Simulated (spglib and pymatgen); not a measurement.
Here is the system:

```yaml
crystal:
  lattice:
    - [0.00000, 5.35215, 5.35215]
    - [5.35215, 0.00000, 5.35215]
    - [5.35215, 5.35215, 0.00000]
  atoms:
    - { symbol: Ti, position: [0.69741, 0.30259, 0.30259] }
    - { symbol: Ti, position: [0.30259, 0.69741, 0.69741] }
    - { symbol: Ti, position: [0.30259, 0.69741, 0.30259] }
    - { symbol: Ti, position: [0.69741, 0.30259, 0.69741] }
    - { symbol: Ti, position: [0.30259, 0.30259, 0.69741] }
    - { symbol: Ti, position: [0.69741, 0.69741, 0.30259] }
    - { symbol: Be, position: [0.32651, 0.32651, 0.32651] }
    - { symbol: Be, position: [0.67349, 0.67349, 0.67349] }
    - { symbol: Be, position: [0.97953, 0.67349, 0.67349] }
    - { symbol: Be, position: [0.02047, 0.32651, 0.32651] }
    - { symbol: Be, position: [0.32651, 0.32651, 0.02047] }
    - { symbol: Be, position: [0.67349, 0.67349, 0.97953] }
    - { symbol: Be, position: [0.67349, 0.97953, 0.67349] }
    - { symbol: Be, position: [0.32651, 0.02047, 0.32651] }
    - { symbol: Be, position: [0.50000, 0.00000, 0.00000] }
    - { symbol: Be, position: [0.50000, 0.00000, 0.50000] }
    - { symbol: Be, position: [0.00000, 0.50000, 0.50000] }
    - { symbol: Be, position: [0.00000, 0.50000, 0.00000] }
    - { symbol: Be, position: [0.50000, 0.50000, 0.00000] }
    - { symbol: Be, position: [0.00000, 0.00000, 0.50000] }
    - { symbol: Be, position: [0.00000, 0.00000, 0.00000] }
    - { symbol: Cu, position: [0.12199, 0.12199, 0.12199] }
    - { symbol: Cu, position: [0.87801, 0.87801, 0.87801] }
    - { symbol: Cu, position: [0.36597, 0.87801, 0.87801] }
    - { symbol: Cu, position: [0.63403, 0.12199, 0.12199] }
    - { symbol: Cu, position: [0.12199, 0.12199, 0.63403] }
    - { symbol: Cu, position: [0.87801, 0.87801, 0.36597] }
    - { symbol: Cu, position: [0.87801, 0.36597, 0.87801] }
    - { symbol: Cu, position: [0.12199, 0.63403, 0.12199] }
```

Q: Find the space group, the conventional cell and the occupied Wyckoff positions.

A: Cubic, point group m-3m, Pearson symbol cF116; the primitive cell holds 29 atoms. Sites, in one of the equivalent choices of origin:

Space group Fm-3m (No. 225); a = b = c = 10.7043 Å, α = β = γ = 90.00°

```
atom  site  symmetry       x       y       z
----  ----  --------  ------  ------  ------
Ti     24e      4m.m  0.0000  0.0000  0.3026
Be     32f       .3m  0.3265  0.3265  0.3265
Be     24d      m.mm  0.0000  0.2500  0.2500
Be      4a      m-3m  0.0000  0.0000  0.0000
Cu     32f       .3m  0.1220  0.1220  0.1220
```

Structure: Materials Project mp-1208242, relaxed with DFT. Worked out with spglib and pymatgen to 0.01 Å.
